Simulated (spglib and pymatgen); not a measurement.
Space group Fm-3m (No. 225); a = b = c = 5.9158 Å, α = β = γ = 90.00°

| atom | site | symmetry | x | y | z |
|---|---|---|---|---|---|
| Yb | 4b | m-3m | 0.5000 | 0.5000 | 0.5000 |
| Se | 4a | m-3m | 0.0000 | 0.0000 | 0.0000 |

Expand the sites to the full conventional cell.

8 atoms, in fractional coordinates:

```csv
atom,x,y,z
Yb,0.0000,0.0000,0.5000
Yb,0.0000,0.5000,0.0000
Yb,0.5000,0.0000,0.0000
Yb,0.5000,0.5000,0.5000
Se,0.0000,0.0000,0.0000
Se,0.0000,0.5000,0.5000
Se,0.5000,0.0000,0.5000
Se,0.5000,0.5000,0.0000
```

Structure: Materials Project mp-286, relaxed with DFT. By spglib and pymatgen, symprec 0.01 Å.
